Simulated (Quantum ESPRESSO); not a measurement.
## Quantum ESPRESSO run on In (I4/mmm, 1 atom in the cell): self-consistent single point

Computed with PBE, PseudoDojo standard norm-conserving (PBE) pseudopotentials (plane waves; Quantum ESPRESSO 7.5).

This input was run:

```fortran
&control
   calculation = 'scf'
   prefix = 'run'
   outdir = './work'
   pseudo_dir = './'
   tprnfor = .true.
   tstress = .true.
/
&system
   ibrav = 7
   A = 3.2597500000
   C = 4.9648500000
   nat = 1
   ntyp = 1
   ecutwfc = 70
   occupations = 'smearing'
   smearing = 'fd'
   degauss = 0.0073499
/
&electrons
   conv_thr = 1e-10
   mixing_beta = 0.5
/
ATOMIC_SPECIES
In   114.8180  In.upf
ATOMIC_POSITIONS angstrom
In    0.0000000000    0.0000000000    0.0000000000
K_POINTS automatic
10 10 10  0 0 0
```

Log, with long lists cut:

```
     G-vector sticks info
     --------------------
     sticks:   dense  smooth     PW     G-vecs:    dense   smooth      PW
     Sum         769     769    257                14053    14053    2815

     bravais-lattice index     =            7
     lattice parameter (alat)  =       6.1600  a.u.
     unit-cell volume          =     178.0087 (a.u.)^3
     number of atoms/cell      =            1
     number of atomic types    =            1
     number of electrons       =        13.00
     number of Kohn-Sham states=           11
     kinetic-energy cutoff     =      70.0000  Ry
     charge density cutoff     =     280.0000  Ry
     scf convergence threshold =      1.0E-10
     mixing beta               =       0.5000
     number of iterations used =            8  plain     mixing
     Exchange-correlation= PBE
                           (   1   4   3   4   0   0   0)

     crystal axes: (cart. coord. in units of alat)
               a(1) = (   0.500000  -0.500000   0.761538 )
               a(2) = (   0.500000   0.500000   0.761538 )
               a(3) = (  -0.500000  -0.500000   0.761538 )

     reciprocal axes: (cart. coord. in units 2 pi/alat)
               b(1) = (  1.000000 -1.000000  0.000000 )
               b(2) = (  0.000000  1.000000  0.656566 )
               b(3) = ( -1.000000  0.000000  0.656566 )

     ./In.upf
     Pseudo is Norm-conserving + core correction, Zval = 13.0
     Using radial grid of 1964 points,  6 beta functions with:

     atomic species   valence    mass     pseudopotential
     In               13.00   114.81800     In( 1.00)

     16 Sym. Ops., with inversion, found

   Cartesian axes

     site n.     atom                  positions (alat units)
         1        In     tau(   1) = (   0.0000000   0.0000000   0.0000000  )

     number of k points=   102  Fermi-Dirac smearing, width (Ry)=  0.0073

     Number of k-points >= 100: set verbosity='high' to print them.

     Dense  grid:    14053 G-vectors     FFT dimensions: (  36,  36,  36)

     Initial potential from superposition of free atoms

     starting charge      12.9961, renormalised to      13.0000

     Self-consistent Calculation

     iteration #  1     ecut=    70.00 Ry     beta= 0.50
     Davidson diagonalization with overlap
     ethr =  1.00E-02,  avg # of iterations =  3.9

     Threshold (ethr) on eigenvalues was too large:
     Diagonalizing with lowered threshold

     Davidson diagonalization with overlap
     ethr =  4.59E-05,  avg # of iterations =  4.5

     total energy              =    -132.90426874 Ry
     estimated scf accuracy    <       0.00627635 Ry

     iteration #  2     ecut=    70.00 Ry     beta= 0.50
     Davidson diagonalization with overlap
     ethr =  4.83E-05,  avg # of iterations =  2.0

     total energy              =    -132.90516085 Ry
     estimated scf accuracy    <       0.00047493 Ry

     iteration #  3     ecut=    70.00 Ry     beta= 0.50
     Davidson diagonalization with overlap
     c_bands:  1 eigenvalues not converged
     ethr =  3.65E-06,  avg # of iterations =  2.6

     total energy              =    -132.90520143 Ry
     estimated scf accuracy    <       0.00006926 Ry

   [... 3 blocks of this kind left out ...]

     iteration #  7     ecut=    70.00 Ry     beta= 0.50
     Davidson diagonalization with overlap
     ethr =  6.82E-11,  avg # of iterations =  2.1

     total energy              =    -132.90520783 Ry
     estimated scf accuracy    <          7.5E-10 Ry

     iteration #  8     ecut=    70.00 Ry     beta= 0.50
     Davidson diagonalization with overlap
     ethr =  5.74E-12,  avg # of iterations =  2.4

     End of self-consistent calculation

     Number of k-points >= 100: set verbosity='high' to print the bands.

     the Fermi energy is    10.3979 ev

!    total energy              =    -132.90520783 Ry
     estimated scf accuracy    <          4.1E-12 Ry
     smearing contrib. (-TS)   =      -0.00102485 Ry
     internal energy E=F+TS    =    -132.90418298 Ry

     The total energy is F=E-TS. E is the sum of the following terms:
     one-electron contribution =     -33.70479547 Ry
     hartree contribution      =      27.63367303 Ry
     xc contribution           =     -40.07210893 Ry
     ewald contribution        =     -86.76095161 Ry

     convergence has been achieved in   8 iterations

     Forces acting on atoms (cartesian axes, Ry/au):

     atom    1 type  1   force =     0.00000000    0.00000000    0.00000000

     Total force =     0.000000     Total SCF correction =     0.000000

          total   stress  (Ry/bohr**3)                   (kbar)     P=       15.72
   0.00015580  -0.00000000  -0.00000000           22.92       -0.00       -0.00
   0.00000000   0.00015580   0.00000000            0.00       22.92        0.00
   0.00000000   0.00000000   0.00000894            0.00        0.00        1.31

   JOB DONE.
```

The run converged in 8 iterations.

The starting cell has typed, rounded lattice constants, without a prior relaxation at this level. Its lattice was rescaled by up to half a per cent.
